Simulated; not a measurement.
# Ge2WN4 (monolayer): G0W0 under other settings

A base run on Ge2WN4 (monolayer), then changed inputs.

Method: G0W0 on PBE, plane waves, PAW; PAW set soft_1.

## Step 1: Set-up

The cell holds 7 atoms: 1 W, 4 N and 2 Ge. Cell: a = 3.023 Å, b = 3.023 Å, c = 38.000 Å, α = 90.0°, β = 90.0°, γ = 120.0°. Vacuum lies along c.

As a file:

```cif
data_structure
_symmetry_space_group_name_H-M 'P 1'
_symmetry_Int_Tables_number 1
_cell_length_a 3.0226
_cell_length_b 3.0226
_cell_length_c 38.0000
_cell_angle_alpha 90.000
_cell_angle_beta 90.000
_cell_angle_gamma 120.000
_cell_volume 300.65
loop_
_atom_site_label
_atom_site_type_symbol
_atom_site_fract_x
_atom_site_fract_y
_atom_site_fract_z
_atom_site_occupancy
W1 W 0.00000 0.00000 0.50000 1
N2 N 0.33333 0.66667 0.53203 1
N3 N 0.33333 0.66667 0.46797 1
Ge4 Ge 0.33333 0.66667 0.58143 1
Ge5 Ge 0.33333 0.66667 0.41857 1
N6 N 0.66667 0.33333 0.59762 1
N7 N 0.66667 0.33333 0.40238 1
```

The structure was relaxed with PBE. The runs that relaxed it are not among those shown. Spin-orbit coupling is left out unless a step names it. The Coulomb interaction is cut off across the vacuum.

## Step 2: The base run: 6×6×1 mesh, 166 empty bands, screening to 39 eV, PAW set soft_1 files

Now the one-shot GW correction: screening in the RPA, then the self-energy of the levels asked for. This step takes PAW set soft_1 files.

File input.yaml:

```yaml
crystal:
  lattice:
    - [3.0225679901, 0.0, 0.0]
    - [-1.511283995, 2.6176206641, 0.0]
    - [0.0, 0.0, 38.0]
  atoms:
    - { symbol: W, position: [0.0, 0.0, 0.5] }
    - { symbol: "N", position: [0.3333333333, 0.6666666667, 0.5320268673] }
    - { symbol: "N", position: [0.3333333333, 0.6666666667, 0.4679731327] }
    - { symbol: Ge, position: [0.3333333333, 0.6666666667, 0.5814330809] }
    - { symbol: Ge, position: [0.3333333333, 0.6666666667, 0.4185669191] }
    - { symbol: "N", position: [0.6666666667, 0.3333333333, 0.5976206751] }
    - { symbol: "N", position: [0.6666666667, 0.3333333333, 0.4023793249] }
  periodic: [true, true, false]
kpoints:
  mp_grid: { grid: [6, 6, 1] }
hamiltonian:
  xc: pbe
  pseudopotentials: { kind: paw, paw: { folder: soft_1 } }
scf:
  occupations: { method: fixed }
gw:
  n_empty_bands: 166
  ecut_chi: 39.0
  qp_bands: [v2, c2]
  qp_kpoints: band_edges
  screening: { model: contour_deformation }
```

Command:

```console
$ dft run input.yaml --threads 4 --pin off --max-ram 17510MiB --backend cpu --events-out ev --progress --plain --runs-dir out
```

Numbers of over 12 decimals in the logs are rounded to 6 here.

Log:

```text
Engine: dft, aarch64-unknown-linux-gnu
Pseudopotentials: kind: paw
Pseudopotential: W, paw, valence charge 14, recommended cutoff 420 eV (normal), soft_1/W.paw
Pseudopotential: N, paw, valence charge 5, recommended cutoff 420 eV (normal), soft_1/N.paw
Pseudopotential: Ge, paw, valence charge 14, recommended cutoff 420 eV (normal), soft_1/Ge.paw
Functional definition: PBE
  parameter kappa = 0.804
  parameter beta = 0.066725
  exchange = pbe_x(kappa = kappa, mu = beta*pi^2/3)
  correlation = pbe_c(beta = beta)
Crystal: 7 atoms, lattice volume = 300.654 Å³
Basis set: ecut = 420 eV, 5767 PW (Γ)
Bands: 38, of which v1, the nominal top of the filled ones, is band 31 counted from 1 (30 counted from 0)
Symmetry: 12 space group operations
Space group: P-6m2 (ITA 187), of the structure as read, at distance tolerance 6.7e-5 Å
k-points: 7 of 36 (time reversal used)
Non-local potential: W, projectors of the file, l = 0: 3, l = 1: 2, l = 2: 2, l = 3: 1
Non-local potential: N, projectors of the file, l = 0: 2, l = 1: 2, l = 2: 1
Non-local potential: Ge, projectors of the file, l = 0: 2, l = 1: 2, l = 2: 3, l = 3: 1
PAW form: soft (Blöchl's): semilocal exchange-correlation on the pseudo side does not see the compensation charge
PAW one-centre angular grid: W, 590 points (default); XC on 64 Gauss nodes
PAW one-centre angular grid: N, 110 points (default); XC on 64 Gauss nodes
PAW one-centre angular grid: Ge, 590 points (default); XC on 64 Gauss nodes
Initial density: superposition of atomic densities (neutral atoms: chi_scale 0, normalization atom)
Initial wavefunctions: pseudopotential atomic-orbital guess
Functional: x = pbe(κ = 0.804, μ = 0.219515), c = pbe(β = 0.066725)
SCF iter   1: F=—  HF=-20520.328582 eV  |F-HF|=—  |Δ(HF+E_count)|=         —  Δρ=8.76e-2  dr2=2.61e1  ethr=3.10e-3  ⟨swp⟩=6.7  Hψ=1375  notcnv=0  defer=32
preconditioner: auto → Resta (q_TF=auto, 2.097 Å⁻¹)  ε∞=1.8  [insulator: Δε(μ)=1.414 eV  Ē_g=17.960 eV  n_scr=24 (ndim 8)  ℏωp=15.7 eV  f_vac=0.715  ε∞_Penn≈1.8  vacuum switching on, ρ_ref=2.3e-2 e/Å³]
SCF iter   2: F=—  HF=-20514.739624 eV  |F-HF|=—  |Δ(HF+E_count)|=    5.59e0  Δρ=4.61e-2  dr2=7.84e0  ethr=3.10e-3  ⟨swp⟩=5.1  Hψ=880  notcnv=0  defer=31
SCF iter   3: F=—  HF=-20513.490338 eV  |F-HF|=—  |Δ(HF+E_count)|=    1.25e0  Δρ=1.63e-2  dr2=9.23e-1  ethr=3.10e-3  ⟨swp⟩=4.9  Hψ=680  notcnv=0  defer=33
SCF iter   4: F=—  HF=-20513.374236 eV  |F-HF|=—  |Δ(HF+E_count)|=   1.16e-1  Δρ=8.87e-3  dr2=1.23e-1  ethr=1.49e-3  ⟨swp⟩=3.0  Hψ=421  notcnv=0  defer=31
SCF iter   5: F=—  HF=-20513.394186 eV  |F-HF|=—  |Δ(HF+E_count)|=   1.99e-2  Δρ=4.17e-3  dr2=6.64e-2  ethr=1.99e-4  ⟨swp⟩=3.4  Hψ=563  notcnv=0  defer=35
[...]
E_band       = -1482.126534
  E_kinetic    = 1119.071452
  E_local      = -289221.311467  (includes V_loc(G=0)·N_el)
  E_nonlocal   = 560.788043
  E_hartree    = 143781.347387
  E_xc         = -645.759380
  E_vxc        = -659.514746  (∫ρ·V_xc dr)
  E_paw        = -13126.963940  (= ΣΔE_a)
  E_vpaw       = -843.893517  (= ΣTr[D̂ρ^β])
  E_aug_tail   = 0.003567  (compensation charges beyond the density's cutoff)
  E_ewald      = 137019.442809
  E_smearing   = -0.000000  (= −TS)
  E_closure    = 0.000000  (closes the sum)
  Σ components = -20513.381529   (vs F -20513.381529, Δ=0.00e0)
--- Band table (eV; the first three rows and the last of 7) ---
  k-point 0: bands = [... 27 lower, -8.1605, -8.1605, -7.4656, -5.3604, -3.5093, -3.4753, -2.3817, -2.3817, ... 3 higher]
  k-point 1: bands = [... 27 lower, -8.6527, -8.5757, -7.3832, -5.7169, -3.3069, -2.7778, -2.4352, -1.7814, ... 3 higher]
  k-point 2: bands = [... 27 lower, -8.5814, -8.3682, -7.5793, -6.6033, -2.7668, -2.6069, -2.3308, -1.8527, ... 3 higher]
  k-point 6: bands = [... 27 lower, -8.5388, -8.0674, -7.9054, -5.8926, -4.0454, -1.7396, -0.8936, -0.3037, ... 3 higher]
--- G₀W₀: contour deformation, 7 samples at zero and on the imaginary axis and 2 off it, 36 q-points, 166 empty bands' worth ---
  eigenvalues of the whole cell's RPA ε∞ on this k-mesh (on a slab, of 1 + 4πα/V) = 1.2146, 3.4810, 3.4810; static W/v taken at q = 0 is 0.459124
  gw.qp_kpoints: band_edges: 6 of 7 stored k-points solved, in 1 pass; an edge of the gap read off the rows below is read off those points alone
    valence top: of the k-points left out ik 4 came nearest to being solved in a further pass, in band 31 (counted from 1, as in the quasiparticle table): it holds the edge there only if its correction is more favourable than any solved in that band by at least 1.155 eV; those differ by 0.317 eV
    conduction bottom: of the k-points left out ik 4 came nearest to being solved in a further pass, in band 32 (counted from 1, as in the quasiparticle table): it holds the edge there only if its correction is more favourable than any solved in that band by at least 1.039 eV; those differ by 0.371 eV
    ik  band        ε_KS         Σx   Σc(E_QP)       V_xc       Z   E_QP_lin       E_QP  E_QP is
     0    30     -7.4656   -21.1966     3.4472   -17.6567  0.7737    -7.5625    -7.5583  root
     0    31     -5.3604   -19.0390     0.6609   -18.7822  0.7687    -4.9586    -4.9562  root
     0    32     -3.5093   -12.4993    -3.5700   -17.3090  0.7831    -2.2097    -2.2695  root
     0    33     -3.4753   -13.4643    -3.2892   -17.9012  0.7759    -2.2824    -2.3275  root
     1    30     -7.3832   -21.8043     3.5643   -18.2332  0.7505    -7.3899    -7.3899  root
     1    31     -5.7169   -20.3290     1.5024   -19.0595  0.7586    -5.4850    -5.4839  root
     1    32     -3.3069   -13.0168    -3.5129   -17.7004  0.7740    -2.0861    -2.1362  root
     1    33     -2.7778   -12.6280    -4.0456   -17.8543  0.7711    -1.5388    -1.5971  root
[...]
6    30     -7.9054   -21.3675     3.9731   -17.0943  0.7379    -8.2074    -8.2054  root
     6    31     -5.8926   -20.3680     1.2790   -19.4145  0.7617    -5.5689    -5.5671  root
     6    32     -4.0454   -16.4832    -2.8288   -20.3210  0.7605    -3.0046    -3.0364  root
     6    33     -1.7396   -14.7227    -4.3786   -20.3508  0.7509    -0.4221    -0.4900  root
[key lines of the parts left out:]
SCF converged after 11 iterations
Free energy (F): -20513.381529 eV
Fermi energy:    -5.360354 eV
```

It took 69 s on 4 threads of Arm Neoverse V1, shared host; peak memory 1.6 GiB; 4.4 min of CPU time.

In the SCF lines HF is the Harris–Foulkes energy and dr2 the Hartree energy of the density residual, in eV; the loop may stop once dr2 is under the threshold and the program's other checks hold. Hψ counts applications of the Hamiltonian.

Numbers from this step:

| Item | Value |
| --- | --- |
| bands summed | 197 |
| plane waves in the screening matrix | 189 |
| q-points in the mesh | 36 |
| G0W0 gap on the mesh | 1.920 eV |
| k of the valence top | 0, 0, 0 |
| k of the conduction bottom | 0.3333, 0.3333, 0 |
| starting gap on the mesh | 1.315 eV |
| Z at the valence top | 0.7687 |
| Z at the conduction bottom | 0.7605 |
| least direct G0W0 gap on the computed points | 2.531 eV |

The gap on the mesh goes from 1.31 eV to 1.92 eV, a correction of +0.60 eV. Between the two edge states, bare exchange in place of the xc potential would open the gap by 4.09 eV, and correlation takes back 3.49 eV.

## Step 3: Variant: frequency model

Changes to input.yaml since step 2:

```diff
@@ -26,2 +26,2 @@
   qp_kpoints: band_edges
-  screening: { model: contour_deformation }
+  screening: { model: godby_needs }
```

Log:

```text
[...]
Crystal: 7 atoms, lattice volume = 300.654 Å³
Basis set: ecut = 420 eV, 5767 PW (Γ)
Bands: 38, of which v1, the nominal top of the filled ones, is band 31 counted from 1 (30 counted from 0)
[... 1 set-up line left out ...]
[...]
k-points: 7 of 36 (time reversal used)
[...]
SCF iter   1: F=—  HF=-20520.328582 eV  |F-HF|=—  |Δ(HF+E_count)|=         —  Δρ=8.76e-2  dr2=2.61e1  ethr=3.10e-3  ⟨swp⟩=6.7  Hψ=1375  notcnv=0  defer=32
[...]
SCF iter  11: F=-20513.381529 eV  HF=-20513.381529 eV  |F-HF|=6.57e-9  |Δ(HF+E_count)|=   1.88e-8  Δρ=2.27e-6  dr2=1.85e-8  ethr=1.61e-10  ⟨swp⟩=19.4  Hψ=1484  notcnv=0
SCF 1 converged in 11 iterations: F = -20513.381529 eV  dr2 = 1.85e-8
[...]
NSCF: frozen V_eff on 7 k-points
G₀W₀ screening: q 1/7
[... further progress lines ...]
SCF converged after 11 iterations
Free energy (F): -20513.381529 eV
[...]
Internal energy: -20513.381529 eV  (E = F + TS)
E sigma→0 (E₀):  -20513.381529 eV
Fermi energy:    -5.360354 eV
[...]
--- Band table (eV; the first three rows and the last of 7) ---
  k-point 0: bands = [... 27 lower, -8.1605, -8.1605, -7.4656, -5.3604, -3.5093, -3.4753, -2.3817, -2.3817, ... 3 higher]
  k-point 1: bands = [... 27 lower, -8.6527, -8.5757, -7.3832, -5.7169, -3.3069, -2.7778, -2.4352, -1.7814, ... 3 higher]
  k-point 2: bands = [... 27 lower, -8.5814, -8.3682, -7.5793, -6.6033, -2.7668, -2.6069, -2.3308, -1.8527, ... 3 higher]
  k-point 6: bands = [... 27 lower, -8.5388, -8.0674, -7.9054, -5.8926, -4.0454, -1.7396, -0.8936, -0.3037, ... 3 higher]
--- G₀W₀: ω_p = 34.3920 eV, 36 q-points, 166 empty bands' worth ---
[...]
GN-PPA: 217166/1009029 pairs with Re ω̃² < 0 across q-mesh
[...]
0    30     -7.4656   -21.1966     3.4471   -17.6567  0.7980    -7.5585    -7.5584  root
     0    31     -5.3604   -19.0390     0.6541   -18.7822  0.8144    -4.9634    -4.9630  root
     0    32     -3.5093   -12.4993    -3.4878   -17.3090  0.8203    -2.1770    -2.1874  root
     0    33     -3.4753   -13.4643    -3.2073   -17.9012  0.8180    -2.2376    -2.2456  root
     1    30     -7.3832   -21.8043     3.5709   -18.2332  0.7975    -7.3833    -7.3833  root
     1    31     -5.7169   -20.3290     1.4844   -19.0595  0.8089    -5.5022    -5.5020  root
     1    32     -3.3069   -13.0168    -3.4243   -17.7004  0.8167    -2.0389    -2.0476  root
     1    33     -2.7778   -12.6280    -3.9530   -17.8543  0.8166    -1.4945    -1.5045  root
[...]
6    30     -7.9054   -21.3675     3.9314   -17.0943  0.7912    -8.2480    -8.2471  root
     6    31     -5.8926   -20.3680     1.2618   -19.4145  0.8072    -5.5846    -5.5842  root
     6    32     -4.0454   -16.4832    -2.7450   -20.3210  0.8116    -2.9480    -2.9526  root
     6    33     -1.7396   -14.7227    -4.2037   -20.3508  0.8134    -0.3028    -0.3152  root
```

Run time: 67 s. Hardware: 4 threads; peak memory 1.6 GiB.

The G0W0 gap on the mesh is 2.010 eV.

Against the base:

```tsv
setting	base	variant
frequency model	contour deformation	plasmon pole
```

```tsv
quantity	variant	base
starting gap on the mesh	1.315	1.315
G0W0 gap on the mesh	2.010	1.920
least direct G0W0 gap on the computed points	2.632	2.531
Z at the valence top	0.814	0.769
Z at the conduction bottom	0.812	0.760
```

## Step 4: What came out

```
base            : 1.92 eV, 69 s
frequency model : 2.01 eV, 67 s
```

Frequency model: the gap moves by +0.09 eV. All runs here use a coarse mesh and modest cutoffs; they test settings and are not final values. Mesh or cutoff lie under what a gap needs, so these runs test behaviour and cost; their gaps are not to be quoted. The mesh in the plane is coarse for a sheet; gap and any exciton binding can still move on denser ones. The many-body steps are scalar-relativistic: spin-orbit coupling is not in them.

[Paths, hosts, dates, memory and timing lines, banners, echoed tables and standing remarks are left out of the program output.]

[Logs are printed without paths, hosts, clocks, repeated set-up lines and the standing remarks that a program may print on its own settings, such as how far it seeks lower states.]

[Runs of the session that timed out or met a known fault of the program may be left out.]

[Cells called generated may have been cut or substituted from an entry of the Crystallography Open Database or the Materials Project.]

[Hosts, paths, dates, database ids (printed as entryN), source tags and the programs' standing remarks are cut or masked in the printed files.]
